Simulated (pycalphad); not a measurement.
CALPHAD calculation (pycalphad, COST 507 light-alloy database (1999)), 1 atm. The database dates from 1999; later assessments differ in places, in temperatures and in the compounds included. Amounts are mole fractions of atoms.

### Question
Give the equilibrium state of Zn-89.4Sn (at.%) at 400 K.

### Answer
BCT_A5, fraction 0.897, with 99.62 Sn at.%; HCP_ZN, fraction 0.103, with 0.01 Sn at.%.

### Question
Give the equilibrium state of Zn-89.4Sn (at.%) at 475 K.

### Answer
```
T = 475.00 K, P = 101325 Pa, N = 1 mol of atoms
G = -25128 J/mol, H = 12295 J/mol, S = 78.79 J/(mol K)  (SER reference)
chemical potentials (J/mol): Zn -21399, Sn -25571
phase             fraction      x(Zn)      x(Sn)
LIQUID              0.8799     0.1197     0.8803
BCT_A5              0.1201     0.0053     0.9947
```

HCP_ZN is hcp (Zn); BCT_A5 is bct (Sn).
